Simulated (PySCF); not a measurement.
Gas-phase reaction: InCl₃.NH₃ + 2 H → InH₂Cl + NH + 2 HCl

Method: PySCF energies plus ideal-gas RRHO corrections (1 bar). † marks an energy on the PBE0/def2-TZVP geometry and frequencies; other levels use their own. MP2 and CCSD(T) freeze the core. Open shells (unrestricted): H (multiplicity 2), NH (multiplicity 3); the rest are closed-shell singlets. B3LYP is the form with VWN-RPA correlation. In: scalar-relativistic def2 core potential, no spin-orbit coupling. Adducts (InCl₃.NH₃) have no counterpoise correction, and HF, PBE, BLYP, B3LYP and PBE0 lack dispersion. InCl₃.NH₃, InH₂Cl: computed as isolated molecules; such fragments, hydroxides, amides, oligomers or adducts are transient or little studied in the gas. MP2 isn't extrapolated to the basis-set limit. CCSD(T) isn't extrapolated to the basis-set limit.

```csv
level,"ΔH°(298 K), kJ"
B3LYP/def2-TZVP†,___
CCSD(T)/def2-SVP†,266
HF/def2-TZVP†,___
M06-2X/def2-TZVP†,308
MP2/def2-SVP†,333
MP2/def2-TZVPP†,___
PBE/def2-TZVP†,272
PBE0/def2-TZVP,269
LDA/def2-TZVP†,___
ωB97M-V/def2-TZVP†,271
```

Task: What belongs in the gaps?

Result: 
- B3LYP/def2-TZVP†, ΔH°(298 K), kJ: 222
- HF/def2-TZVP†, ΔH°(298 K), kJ: 194
- MP2/def2-TZVPP†, ΔH°(298 K), kJ: 318
- LDA/def2-TZVP†, ΔH°(298 K), kJ: 335
